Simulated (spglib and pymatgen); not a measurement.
# CoPW in Pnma

```cif
data_Co4P4W4
_chemical_formula_sum 'Co4 P4 W4'
_space_group_name_H-M_alt 'Pnma'
_space_group_IT_number 62
_space_group_name_Hall '-P 2ac 2n'
_cell_length_a 5.75634
_cell_length_b 3.73101
_cell_length_c 6.68604
_cell_angle_alpha 90.000
_cell_angle_beta 90.000
_cell_angle_gamma 90.000
loop_
_atom_site_label
_atom_site_type_symbol
_atom_site_symmetry_multiplicity
_atom_site_Wyckoff_symbol
_atom_site_fract_x
_atom_site_fract_y
_atom_site_fract_z
_atom_site_occupancy
Co1 Co 4 c 0.36012 0.25000 0.43075 1
P1 P 4 c 0.23178 0.25000 0.12091 1
W1 W 4 c 0.03340 0.75000 0.33173 1
```

Decompose the zone-centre vibrations into irreducible representations and say which are IR or Raman active.

Point group mmm, 12 atoms in the primitive cell, 36 modes. Γ = 6Ag + 3B1g + 6B2g + 3B3g + 3Au + 6B1u + 3B2u + 6B3u. Acoustic: B1u + B2u + B3u. IR active: 5B1u + 2B2u + 5B3u. Raman active: 6Ag + 3B1g + 6B2g + 3B3g. Silent: 3Au. (Labels as in phonopy's character tables, standard setting.)

Can this crystal be polar, piezoelectric or chiral, and how many independent tensor components has it?


| Quantity | Value |
|---|---|
| Point group | mmm |
| Centre of inversion | yes |
| Chiral (Sohncke) group | no |
| Spontaneous polarisation | forbidden |
| Dielectric tensor | 3 independent; non-zero ε11, ε22, ε33 |
| Piezoelectric tensor | all zero |
| Elastic tensor | 9 independent; non-zero C11, C12, C13, C22, C23, C33, C44, C55, C66 |

(Cartesian frame: a along x, b in the xy plane; Voigt indices.)

Coordinates from mp-1102504 of the Materials Project (computed, not measured). Analysis: spglib and pymatgen, 0.01 Å.
